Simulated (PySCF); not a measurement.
Gas-phase reaction: 5 C₃H₈ → 6 C₂H₆ + C₃H₄ (propyne)

Method: PySCF energies (xtb for GFN2) plus ideal-gas RRHO corrections (1 bar). Table values come from the NASA 1993 polynomials. † marks an energy on the PBE0/def2-TZVP geometry and frequencies; other levels use their own. MP2 freezes the core. All species are closed-shell singlets. MP2 isn't extrapolated to the basis-set limit.

Levels: a) GFN2-xTB; b) MP2/def2-TZVPP†; c) LDA/def2-TZVP†.

**Question.** Order the levels by the distance of their ΔH°(298 K) from the table for this reaction, closest first.

**Answer.** b (+8 kJ), a (+42 kJ), c (+87 kJ)

The table gives 205 kJ. The order holds for this reaction alone, and for the 1993 entries, some of which have been revised since.
